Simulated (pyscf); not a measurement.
PySCF, gas phase, ωB97X-D3(BJ)/def2-SVP geometries.

**Question.** PBE/def2-TZVP puts the barrier of F–C•(F)–Cl (SMILES F[C](F)Cl) + HCl (SMILES Cl) -> F–C(F)(Cl)–Cl (SMILES FC(F)(Cl)Cl) + H• (SMILES [H]) (atom transfer; doublet surface; Cl–H broken, C–Cl formed) at 25.3 kcal/mol and the reaction energy at +23.8 kcal/mol, from the separated reactants. What do r²SCAN/def2-TZVP, PBE0-D3(BJ)/def2-TZVP, ωB97M-D3(BJ)/def2-TZVP give on the same structures?

**Answer.** r²SCAN: ΔE‡ = 26.9 kcal/mol, ΔE = +26.1 kcal/mol; PBE0-D3(BJ): ΔE‡ = 28.8 kcal/mol, ΔE = +23.5 kcal/mol; ωB97M-D3(BJ): ΔE‡ = 33.4 kcal/mol, ΔE = +23.5 kcal/mol. PBE's barrier lies under all of them, by 1.6 to 8.1 kcal/mol. Its reaction energy lies among theirs. This is the saddle that the search found; another between the same sides may lie lower. The angle at the transferred Cl is 173°.
